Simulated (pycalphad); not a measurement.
Source of the numbers: pycalphad with the COST 507 light-alloy database (1999); pressure 1 atm. The data set is of 1999 and partly superseded. Phase fractions are per mole of atoms. Kinetics are ignored, which matters at the lower temperatures.

**Question.** Give the equilibrium state of Mg-0.33Zn-0.42Cu (at.%) at 390 K.

**Answer.** hcp, fraction 0.987, with 0.04 Zn, <0.01 Cu at.%; LAVES_C15, fraction 0.008, with 35.9 Zn, 30.7 Cu at.%; CUMG2, fraction 0.005, with no Zn, 33.3 Cu at.%.

**Question.** Give the equilibrium state of Mg-0.33Zn-0.42Cu (at.%) at 770 K.

**Answer.** 
```
T = 770.00 K, P = 101325 Pa, N = 1 mol of atoms
G = -32270 J/mol, H = 13120 J/mol, S = 58.95 J/(mol K)  (SER reference)
chemical potentials (J/mol): Mg -32007, Zn -73715, Cu -61834
phase             fraction      x(Mg)      x(Zn)      x(Cu)
HCP_A3              0.9700     0.9974     0.0023   0.000376
LIQUID              0.0300     0.8356     0.0367     0.1277
```

Database names, with the compositions (at.%) that they take in these runs: CUMG2: Mg 67 Cu 33; LAVES_C15: Zn 33-36 Mg 33 Cu 30-33. HCP_A3 is hcp. An entry "none" or "no" means that the model of the phase leaves that element out.
